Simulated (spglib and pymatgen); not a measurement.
# Nb$_{3}$Ga$_{2}$ structure problem

Data:

```yaml
crystal:
  lattice:
    - [6.92093, 0.00000, 0.00000]
    - [0.00000, 6.92093, 0.00000]
    - [0.00000, 0.00000, 3.52060]
  atoms:
    - { symbol: Nb, position: [0.00000, 0.00000, 0.00000] }
    - { symbol: Nb, position: [0.50000, 0.50000, 0.00000] }
    - { symbol: Nb, position: [0.17567, 0.67567, 0.50000] }
    - { symbol: Nb, position: [0.82433, 0.32433, 0.50000] }
    - { symbol: Nb, position: [0.32433, 0.17567, 0.50000] }
    - { symbol: Nb, position: [0.67567, 0.82433, 0.50000] }
    - { symbol: Ga, position: [0.37445, 0.87445, 0.00000] }
    - { symbol: Ga, position: [0.62555, 0.12555, 0.00000] }
    - { symbol: Ga, position: [0.12555, 0.37445, 0.00000] }
    - { symbol: Ga, position: [0.87445, 0.62555, 0.00000] }
```

### Question
Find the space group, the conventional cell and the occupied Wyckoff positions.

### Answer
Tetragonal, point group 4/mmm, Pearson symbol tP10; the primitive cell holds 10 atoms. Sites, in one of the equivalent choices of origin:

Space group P4/mbm (No. 127); a = b = 6.9209 Å, c = 3.5206 Å, α = β = γ = 90.00°

```
atom  site  symmetry       x       y       z
----  ----  --------  ------  ------  ------
Nb      2a     4/m..  0.0000  0.0000  0.0000
Nb      4h      m.2m  0.3243  0.1757  0.5000
Ga      4g      m.2m  0.1256  0.3744  0.0000
```

Structure: Materials Project mp-11393, relaxed with DFT. (spglib and pymatgen; tolerance 0.01 Å.)
